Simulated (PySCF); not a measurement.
Re(O)3(Cl) anion (ClO₃Re), SMILES [Re](=[O])(=[O])([Cl])=[O] (connectivity only; charge and spin as stated), charge -1, multiplicity 2. Atoms are numbered in the order given.

```xyz
5

Re     0.2617     0.0017     0.0000
O      1.5180    -1.1993     0.0000
O      0.3295     0.8758     1.5080
O      0.3295     0.8758    -1.5080
Cl    -2.1790    -0.2676     0.0000
```
Charge -1, spin multiplicity 2.

Geometry optimised at B3LYP-D3(BJ)/def2-SVPD. The spin state was assumed, not searched. The isomer is the one that the SMILES or the coordinates give; other isomers of the formula were not compared. The def2 effective core potentials stand for the cores of Re; spin–orbit coupling is left out.

Computed with PySCF with ωB97X/def2-SVPD.

| Property | Result |
|---|---|
| total energy | -764.01160 hartree |
| point group | Cs |
| α spin, highest occupied and lowest empty level | -3.62 and 4.10 eV |
| β spin, highest occupied and lowest empty level | -6.44 and 3.92 eV |
| dipole moment about the centre of nuclear charge | 0.170 e·Å |
| mean static polarisability | 72.9 bohr³ (10.80 Å³) |
| polarisability, principal values | 62.5, 71.5, 84.6 bohr³ |
| ⟨S²⟩ | 0.757 (pure state 0.75) |
